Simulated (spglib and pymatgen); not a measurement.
# Zr5Al3C structure problem

```
CELL_PARAMETERS angstrom
      8.33852     0.00000     0.00000
     -4.16926     7.22137     0.00000
      0.00000     0.00000     5.62451
ATOMIC_POSITIONS crystal
  Zr 0.33333 0.66667 0.50000
  Zr 0.66667 0.33333 0.50000
  Zr 0.66667 0.33333 0.00000
  Zr 0.33333 0.66667 0.00000
  Zr 0.00000 0.77614 0.75000
  Zr 0.00000 0.22386 0.25000
  Zr 0.22386 0.00000 0.25000
  Zr 0.77614 0.00000 0.75000
  Zr 0.22386 0.22386 0.75000
  Zr 0.77614 0.77614 0.25000
  Al 0.00000 0.40016 0.75000
  Al 0.00000 0.59984 0.25000
  Al 0.59984 0.00000 0.25000
  Al 0.40016 0.00000 0.75000
  Al 0.59984 0.59984 0.75000
  Al 0.40016 0.40016 0.25000
  C  0.00000 0.00000 0.50000
  C  0.00000 0.00000 0.00000
```

Problem. Give the reciprocal lattice vectors (with 2π) and the volume of the Brillouin zone.

Solution. rows in 1/Å:
```
0.7535  0.4350  0.0000
0.0000  0.8701  0.0000
0.0000  0.0000  1.1171
```

Zone volume 0.7324 Å⁻³.

Problem. Reduce the Γ-centred 3×3×4 Monkhorst–Pack mesh by symmetry and time reversal: how many points are left?

Solution. 9 of 36.

Problem. Give a standard band path and its points in this reciprocal basis.

Solution. Several could match; the one computed here: the path of Hinuma et al. (seekpath, lattice type hP2): Γ–M, M–K, K–Γ, Γ–A, A–L, L–H, H–A, L–M, H–K.

```csv
point,k1,k2,k3
Γ,0.0000,0.0000,0.0000
M,0.5000,0.0000,0.0000
K,0.3333,0.3333,0.0000
A,0.0000,0.0000,0.5000
L,0.5000,0.0000,0.5000
H,0.3333,0.3333,0.5000
```

Coordinates from mp-972176 of the Materials Project (computed, not measured). Analysis: spglib and pymatgen, 0.01 Å.
